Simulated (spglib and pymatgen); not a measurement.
This cell was written in a non-standard basis with a shifted origin.

```
CELL_PARAMETERS angstrom
      2.75476     2.75476    -5.13977
      2.75476    -2.75476    -5.13977
     -2.75476    -2.75476    -5.13977
ATOMIC_POSITIONS crystal
  B  0.40320 0.31862 0.66434
  B  0.14230 0.07952 0.16434
  B  0.90320 0.07952 0.40344
  B  0.64230 0.84042 0.90344
  Fe 0.52275 0.57952 0.28389
  Fe 0.32781 0.74180 0.58895
  Fe 0.82781 0.07952 0.75123
  Fe 0.05541 0.74180 0.31655
  Fe 0.21769 0.07952 0.81655
  Fe 0.71769 0.41724 0.97883
  Fe 0.49009 0.07952 0.08895
  Fe 0.02275 0.57952 0.78389
  Fe 0.99009 0.41724 0.25123
  Fe 0.55541 0.07952 0.47883
  Si 0.27275 0.57952 0.03389
  Si 0.77275 0.57952 0.53389
```

Task: What is the symmetry of this crystal? Give space group, standard cell and sites.

Result: Tetragonal, point group 4/mmm, Pearson symbol tI32; the primitive cell holds 16 atoms. Sites, in one of the equivalent choices of origin:

Space group I4/mcm (No. 140); a = 5.510 Å, b = 5.510 Å, c = 10.280 Å, α = 90.00°, β = 90.00°, γ = 90.00°

```
atom  site  symmetry       x       y       z
----  ----  --------  ------  ------  ------
Fe     16l       ..m  0.3311  0.1689  0.1362
Fe      4c     4/m..  0.0000  0.0000  0.0000
Si      4a       422  0.0000  0.0000  0.2500
B       8h      m.2m  0.1196  0.3804  0.0000
```

Coordinates from mp-1105372 of the Materials Project (computed, not measured). By spglib and pymatgen, symprec 0.01 Å.
